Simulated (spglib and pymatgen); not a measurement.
An unreduced description of a crystal follows.

```
CsSc(WO4)2
1.0
   -5.47507    -2.99972     8.78987
    9.01521     0.00000     8.78987
    4.83010     2.99972     0.00000
Cs O Sc W
1 8 1 2
Direct
  0.85572   0.27461   0.63165
  0.79823   0.99745   0.06944
  0.19770   0.48991   0.97363
  0.30295   0.49273   0.58360
  0.51374   0.05931   0.28967
  0.29277   0.95576   0.06870
  0.41867   0.59346   0.19460
  0.40849   0.05649   0.67970
  0.91321   0.55177   0.19386
  0.35572   0.27461   0.13165
  0.17986   0.64196   0.95579
  0.53158   0.90726   0.30751
```

### Question
What is the symmetry of this crystal? Give space group, standard cell and sites.

### Answer
Monoclinic, point group 2/m, Pearson symbol mS24; the primitive cell holds 12 atoms. Sites, in one of the equivalent choices of origin:

Space group C2/m (No. 12); a = 9.660 Å, b = 5.999 Å, c = 8.813 Å, α = 90.00°, β = 94.20°, γ = 90.00°

| atom | site | symmetry | x | y | z |
|---|---|---|---|---|---|
| Cs | 2c | 2/m | 0.5000 | 0.5000 | 0.5000 |
| Sc | 2a | 2/m | 0.0000 | 0.0000 | 0.0000 |
| W | 4i | m | 0.3674 | 0.0000 | 0.1915 |
| O | 4i | m | 0.3189 | 0.0000 | 0.3818 |
| O | 8j | 1 | 0.4705 | 0.2524 | 0.1653 |
| O | 4i | m | 0.2153 | 0.0000 | 0.0573 |

Structure: Materials Project mp-1213174, relaxed with DFT. Worked out with spglib and pymatgen to 0.01 Å.
